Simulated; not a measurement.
We look at the energy of one form of SrTaNO2 over another. The value is E(A) − E(B), in meV per atom.

A: SrTaNO2 (I4/mcm), 10 atoms in the cell; this is a cell whose start was taken from, or built on, an entry of a structure database, and that this text hasn't matched to a measured one, k-point mesh 8×8×8 on the run's own vectors.
```xyz
10
Lattice="5.6583 0.0000 0.0000 0.0000 5.6583 0.0000 -2.8291 -2.8291 4.1238" Properties=species:S:1:pos:R:3 pbc="T T T"
Sr     0.0000     2.8291     2.0619
Sr     2.8291     0.0000     2.0619
Ta     2.8291     2.8291     0.0000
Ta     0.0000     0.0000     0.0000
N      0.0000     0.0000     2.0619
N      2.8291     2.8291     2.0619
O      4.5165     1.6874     0.0000
O     -1.6874     1.1418     4.1238
O      1.6874     1.1418     0.0000
O      3.9709     4.5165     0.0000
```

B: SrTaNO2 (Pmm2), 5 atoms in the cell; this is a cell whose start was taken from, or built on, an entry of a structure database, and that this text hasn't matched to a measured one, k-point mesh 8×8×8 on the run's own vectors.
```xyz
5
Lattice="-4.0415 0.0000 0.0000 0.0000 0.0000 -4.0740 0.0000 -4.0849 0.0000" Properties=species:S:1:pos:R:3 pbc="T T T"
Sr     0.0000     0.0000    -3.9742
Ta    -2.0208    -2.0424    -1.9799
N     -2.0208     0.0000    -2.1136
O      0.0000    -2.0424    -2.0892
O     -2.0208    -2.0424    -0.0281
```

Computed with an electronic-structure code (plane waves, PAW), the program's default PAW set, cutoff 420 eV. The structures are at rest with PBE; other levels are single points on them. Neutral cells; Fermi-Dirac smearing of at most 0.05 eV in the solids, energies taken to zero width. The lattices are those relaxed with PBE, so at other levels the solids can be strained. The PAW files were made for PBE and serve at the other functionals too. Space groups of crystals are read within 0.01 Å. Nuclei at rest; no vibrational terms. No structure search was made; lower ones may exist. Spin-orbit coupling is left out.

Task: Give the value at the level PBEsol.

Result: -23 meV/atom for A less B, so SrTaNO2 (I4/mcm) (A) lies lower.

The program is a quantum-chemistry and plane-wave code.
